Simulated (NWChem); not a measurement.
|  | SMILES | formula | geometry optimised at |
|---|---|---|---|
| A | [SiH2](F)[Si@H](Cl)N | Si2NH5ClF | B3LYP/6-31G* (spherical d) |
| B | C=C(F)[SiH3] | C2H5FSi | PBE0/def2-SVP |
| C | O[Si@H]1N=CO1 | CH3NO2Si | PBE0/def2-SVP |
| D | [SiH3]P | SiPH5 | PBE0/def2-SVP |

Task: Rank by solvation free energy in water, lowest first, as NWChem gives it at PBE0/def2-SVP with SMD on gas-phase geometries. Flexible species stand in one conformer each, which need not be the lowest.

Result: C (-8.8 kcal/mol), A (-1.7 kcal/mol), D (1.5 kcal/mol), B (2.5 kcal/mol)
